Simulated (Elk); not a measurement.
**Refining one setting for CdS (P6_3/mmc, 4 atoms in the cell)**

```
CdS
1.0
    3.98409     0.00000     0.00000
   -1.99205     3.45032     0.00000
    0.00000     0.00000     5.55285
Cd S
2 2
Direct
  0.00000   0.00000   0.00000
  0.00000   0.00000   0.50000
  0.33333   0.66667   0.25000
  0.66667   0.33333   0.75000
```

Method: PBE, all-electron FP-LAPW, Elk's shipped species files, default APW+lo basis (Elk 10.2.4).

The starting cell was generated: these elements placed on a structure prototype, without a prior relaxation; it need not be a known phase or ordering of this composition. Values depend on the basis (sphere radii, cutoffs, local orbitals), which need not be converged. The run gives no clean gap (levels at the Fermi energy touch, overlap or are partly filled at this smearing), which alone does not show that the compound is a metal. Without a gap this mesh is coarse (it stands for a supercell whose shortest vector is 17 Å).

Held fixed: xctype = 20; stype = 1; swidth = 0.00183747 Ha; ngridk = 5 5 3; rmtscf = 0.95.

ΔE is the total energy (no entropy term) per atom less that of the last row (9.9).

The series runs over rgkmax = 4.43; 4.95; 5.42; 5.86; 6.26; 6.64; 7; 7.51; 7.98; 8.57; 9.26; 9.9.

**Question.** From which setting on does the energy stay within 10 meV/atom of the last one?

**Answer.** From rgkmax = 8.57 on; the one before it is off by 22 meV/atom.

```tsv
rgkmax	ΔE (meV/atom)	basis size	iterations
4.43	3925.4	112	15
4.95	2124.6	141	14
5.42	1156.1	164	15
5.86	653.9	196	15
6.26	357.9	231	16
6.64	200.4	270	16
7	115.7	306	16
7.51	49.3	361	16
7.98	21.8	424	16
8.57	7.4	519	16
9.26	1.84	634	16
9.9	0.00	766	15
```
